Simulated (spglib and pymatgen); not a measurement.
Space group Pnma (No. 62); a = 6.951 Å, b = 4.338 Å, c = 6.620 Å, α = β = γ = 90.00°

```json
[
 {"atom": "Li", "site": "4c", "symmetry": ".m.", "x": "0.1598", "y": "0.2500", "z": "0.1091"},
 {"atom": "B", "site": "4c", "symmetry": ".m.", "x": "0.3035", "y": "0.2500", "z": "0.4283"},
 {"atom": "H", "site": "8d", "symmetry": "1", "x": "0.1990", "y": "0.0253", "z": "0.4274"},
 {"atom": "H", "site": "4c", "symmetry": ".m.", "x": "0.0918", "y": "0.7500", "z": "0.0756"},
 {"atom": "H", "site": "4c", "symmetry": ".m.", "x": "0.3998", "y": "0.2500", "z": "0.2741"}
]
```

Question: List all atoms of the conventional cell.

Answer: 24 atoms, in fractional coordinates:

| atom | x | y | z |
|---|---|---|---|
| Li | 0.1598 | 0.2500 | 0.1091 |
| Li | 0.3402 | 0.7500 | 0.6091 |
| Li | 0.6598 | 0.2500 | 0.3909 |
| Li | 0.8402 | 0.7500 | 0.8909 |
| B | 0.1965 | 0.7500 | 0.9283 |
| B | 0.3035 | 0.2500 | 0.4283 |
| B | 0.6965 | 0.7500 | 0.5717 |
| B | 0.8035 | 0.2500 | 0.0717 |
| H | 0.1990 | 0.0253 | 0.4274 |
| H | 0.1990 | 0.4747 | 0.4274 |
| H | 0.3010 | 0.5253 | 0.9274 |
| H | 0.3010 | 0.9747 | 0.9274 |
| H | 0.6990 | 0.0253 | 0.0726 |
| H | 0.6990 | 0.4747 | 0.0726 |
| H | 0.8010 | 0.5253 | 0.5726 |
| H | 0.8010 | 0.9747 | 0.5726 |
| H | 0.0918 | 0.7500 | 0.0756 |
| H | 0.4082 | 0.2500 | 0.5756 |
| H | 0.5918 | 0.7500 | 0.4244 |
| H | 0.9082 | 0.2500 | 0.9244 |
| H | 0.1002 | 0.7500 | 0.7741 |
| H | 0.3998 | 0.2500 | 0.2741 |
| H | 0.6002 | 0.7500 | 0.7259 |
| H | 0.8998 | 0.2500 | 0.2259 |

Coordinates from mp-30209 of the Materials Project (computed, not measured). By spglib and pymatgen, symprec 0.01 Å.
